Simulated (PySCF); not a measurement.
Gas-phase reaction: 3 CH4 ⇌ C3H6 (propylene) + 6 H

Computed with PySCF and rigid-rotor harmonic-oscillator thermochemistry at 1 bar. Table values come from the NASA 1993 polynomials. † marks an energy on the PBE0/def2-TZVP geometry and frequencies; other levels use their own. MP2 freezes the core. 6-31G* has spherical d functions here. Open shells (unrestricted): H (multiplicity 2); the rest are closed-shell singlets. MP2 isn't extrapolated to the basis-set limit.

Levels: a) r2SCAN/def2-TZVP†; b) PBE0/def2-QZVP†; c) HF/6-31G*; d) MP2/def2-TZVPP†; e) MP2/def2-SVP†.

Question: Order the levels by the distance of their ΔH°(298 K) from the table for this reaction, closest first.

Answer: a (-21 kJ), b (-43 kJ), d (-73 kJ), e (-128 kJ), c (-306 kJ)

The table gives 1551 kJ. The order holds for this reaction alone, and for the 1993 entries, some of which have been revised since.
